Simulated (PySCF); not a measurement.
SMILES C=c1ccc(cc1)=C at its GFN2-xTB optimised geometry (Å):

```
16

C     -1.4688    -2.3613     0.0000
C     -0.7578    -1.2183     0.0000
C      0.6897    -1.2183     0.0000
C      1.3976    -0.0801     0.0000
C      0.7578     1.2183     0.0000
C      1.4688     2.3613     0.0000
C     -0.6897     1.2183     0.0000
C     -1.3976     0.0801     0.0000
H     -0.9882    -3.3245     0.0000
H     -2.5452    -2.3560    -0.0001
H      1.1850    -2.1793     0.0000
H      2.4786    -0.0996     0.0001
H      0.9882     3.3245     0.0001
H      2.5452     2.3560     0.0001
H     -1.1850     2.1793     0.0000
H     -2.4786     0.0996    -0.0001
```

Computed with PBE0/def2-TZVP (PySCF). Cells within 0.4 Å of a nucleus heavier than hydrogen are left out (blank, or x).

Map of the Laplacian of the electron density (e/bohr⁵), clipped to [-1.50, 1.50] on the plane z = 0.0 Å:

```
|6666666666666666666666666666666|
|6666666666666666666666666666666|
|6666666666666666666666666666666|
|6666666666666666666666666666666|
|6666666666666666666666666666666|
|6666666666666666676666666666666|
|6666666666666666640676666666666|
|6666666666666666762477766666666|
|6666666666677666777x74176666666|
|6666666666650677779xx3076666666|
|6666666666662477751477666666666|
|6666666666774x945x5777666666666|
|6666666666777xx36xx776666666666|
|6666666667762377642677666666666|
|66666666554x5677762566666666666|
|66666667012xx77777xx21076666666|
|6666666666652677765x45566666666|
|6666666667762467732677666666666|
|666666666677xx63xx7776666666666|
|6666666667775x549x4776666666666|
|6666666667741577742666666666666|
|6666666703xx9777760566666666666|
|66666667147x7776667766666666666|
|6666666677742676666666666666666|
|6666666666760466666666666666666|
|6666666666666766666666666666666|
|6666666666666666666666666666666|
|6666666666666666666666666666666|
|6666666666666666666666666666666|
|6666666666666666666666666666666|
|6666666666666666666666666666666|
```
Scale: ten equal steps from -1.50 (start of '0') to 0.782 (end of '9'), in the order '0123456789'; x runs from -5.50 to 5.50, y from -5.50 (bottom) to 5.50 (top).
